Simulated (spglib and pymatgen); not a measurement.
# SmHg₂: a form to analyse

An unreduced description of a crystal follows.

```
CELL_PARAMETERS angstrom
     -6.01043    -0.30306     7.04482
      0.58576     1.56426    -4.66937
     -3.25950    -5.07556     0.52421
ATOMIC_POSITIONS crystal
  Hg 0.69657 0.75189 0.27610
  Hg 0.19657 0.25189 0.77610
  Hg 0.36323 0.08522 0.94277
  Hg 0.86323 0.58522 0.44277
  Sm 0.27990 0.66855 0.35943
  Sm 0.77990 0.16855 0.85943
```

Problem. Reduce this cell to its standard setting and name the space group.

Solution. Hexagonal, point group 6/mmm, Pearson symbol hP3; the primitive cell holds 3 atoms. Sites, in one of the equivalent choices of origin:

Space group P6/mmm (No. 191); a = b = 4.9591 Å, c = 3.4738 Å, α = β = 90.00°, γ = 120.00°

```tsv
atom	site	symmetry	x	y	z
Sm	1a	6/mmm	0.0000	0.0000	0.0000
Hg	2d	-6m2	0.3333	0.6667	0.5000
```

The structure is the DFT-relaxed one (GGA, GGA+U or r2SCAN) of Materials Project entry mp-1207109. Analysis: spglib and pymatgen, 0.01 Å.
